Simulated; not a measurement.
Space group P6/mmm (No. 191); a = b = 3.975 Å, c = 4.706 Å, α = β = 90.00°, γ = 120.00°

```json
[
 {"atom": "Co", "site": "1a", "symmetry": "6/mmm", "x": "0.0000", "y": "0.0000", "z": "0.0000"},
 {"atom": "Si", "site": "2d", "symmetry": "-6m2", "x": "0.3333", "y": "0.6667", "z": "0.5000"}
]
```

**Question.** Generate every atomic position in the conventional cell.

**Answer.** 3 atoms, in fractional coordinates:

```
atom       x       y       z
----  ------  ------  ------
Co    0.0000  0.0000  0.0000
Si    0.3333  0.6667  0.5000
Si    0.6667  0.3333  0.5000
```

Relaxed structure: PBE+D3(BJ), magnetic, in a state not proven the lowest. These elements were put into this structure type; it need not be a real phase. Worked out with spglib and pymatgen to 0.01 Å.
